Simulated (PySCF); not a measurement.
Gas-phase reaction: 2 HOCl = 2 Cl + H2O2

Computed with PySCF and rigid-rotor harmonic-oscillator thermochemistry at 1 bar. The comparison is the NASA 1993 polynomial table, which mixes measured and estimated data. S°(298 K) at PBE0/def2-TZVP differs from the NASA 1993 table for H2O2 (-8 J/mol/K); whether the harmonic model or the table's entry is off was not settled. † marks an energy on the PBE0/def2-TZVP geometry and frequencies; other levels use their own. MP2 freezes the core. 6-31G* has spherical d functions here. Open shells (unrestricted): Cl (multiplicity 2, electronic degeneracy 6); the rest are closed-shell singlets. Spin-orbit splitting is ignored; it lowers the true energy and changes the entropy of Cl. B3LYP is the form with VWN-RPA correlation. No R ln 2 is added for the mirror-image form of H2O2. MP2 isn't extrapolated to the basis-set limit; its ΔH°(298 K) is 193.7 kJ in def2-SVP and 265.2 kJ in def2-TZVPP. The harmonic model lacks anharmonicity and excited electronic states, which grow with temperature; levels with a mode under 35 cm⁻¹ are left out. Internal rotation in H2O2 is treated as a harmonic vibration of one conformer, which makes the entropy rough. The table's entry may be an old estimate for HOCl (not checked at source).

```json
[
 {"level": "table", "ΔH°(298 K), kJ": "255.2", "minus table": "-", "ΔG°(1400 K), kJ": "115.3"},
 {"level": "B3LYP/6-31G*", "ΔH°(298 K), kJ": "218.3", "minus table": "-36.9", "ΔG°(1400 K), kJ": "83.1"},
 {"level": "B3LYP/def2-TZVP†", "ΔH°(298 K), kJ": "246.8", "minus table": "-8.4", "ΔG°(1400 K), kJ": "110.7"},
 {"level": "BLYP/def2-TZVP†", "ΔH°(298 K), kJ": "257.0", "minus table": "1.8", "ΔG°(1400 K), kJ": "120.9"},
 {"level": "MP2/def2-SVP†", "ΔH°(298 K), kJ": "193.7", "minus table": "-61.5", "ΔG°(1400 K), kJ": "57.6"},
 {"level": "PBE/def2-TZVP†", "ΔH°(298 K), kJ": "288.5", "minus table": "33.3", "ΔG°(1400 K), kJ": "152.3"},
 {"level": "PBE0/def2-SVP†", "ΔH°(298 K), kJ": "225.0", "minus table": "-30.2", "ΔG°(1400 K), kJ": "88.9"},
 {"level": "ωB97X-V/def2-TZVP†", "ΔH°(298 K), kJ": "260.4", "minus table": "5.2", "ΔG°(1400 K), kJ": "124.3"}
]
```
